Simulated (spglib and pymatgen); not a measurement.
Total pair distribution g(r) of the ideal crystal, all pairs weighted alike, broadened by a Gaussian of σ = 0.08 Å:

```
r (Å) | g(r)
      2.3 |  0.00
      2.4 |  0.02
      2.5 | ### 0.36
      2.6 | ################ 2.14
      2.7 | ############################ 3.63
      2.8 | ################ 2.09
      2.9 | #### 0.54
      3.0 | ## 0.27
      3.1 | ##### 0.65
      3.2 | ############# 1.75
      3.3 | ############################## 3.90
      3.4 | #################### 2.58
      3.5 | ####### 0.87
      3.6 | ######## 1.05
      3.7 | ####### 0.86
      3.8 | ### 0.45
      3.9 | #### 0.55
      4.0 | ### 0.35
      4.1 | # 0.15
      4.2 | ## 0.22
      4.3 | ##### 0.62
      4.4 | ############ 1.61
      4.5 | ############# 1.71
      4.6 | ####### 0.86
      4.7 | #### 0.49
      4.8 | ##### 0.59
      4.9 | ###### 0.73
      5.0 | #### 0.48
      5.1 | ####### 0.94
      5.2 | ############ 1.59
      5.3 | ####### 0.95
      5.4 | ##### 0.61
      5.5 | ########## 1.26
      5.6 | ############## 1.87
      5.7 | ########## 1.30
      5.8 | ###### 0.72
      5.9 | ####### 0.89
      6.0 | ######### 1.13
```

Task: Which structure gives this pair distribution?
(A) Nd3Sb5Pd6, Pmmn, origin choice 1 (No. 59), a = 4.4487 Å, b = 13.4646 Å, c = 10.1997 Å, α = β = γ = 90.00°
(B) Ce2(SbPd3)3, Cmcm (No. 63), a = 13.9439 Å, b = 8.0976 Å, c = 9.4129 Å, α = β = γ = 90.00°
(C) Nd3SbO7, Cmcm (No. 63), a = 10.9294 Å, b = 7.5434 Å, c = 7.6628 Å, α = β = γ = 90.00°

Result: A, Nd3Sb5Pd6, Pmmn, origin choice 1 (No. 59), a = 4.4487 Å, b = 13.4646 Å, c = 10.1997 Å, α = β = γ = 90.00°

Other candidates: Nd3SbO7, DFT-relaxed, Materials Project mp-754269; Ce2(SbPd3)3, DFT-relaxed, Materials Project mp-18287.

The structure is the DFT-relaxed one (GGA, GGA+U or r2SCAN) of Materials Project entry mp-542565. Analysis: spglib and pymatgen, 0.01 Å.
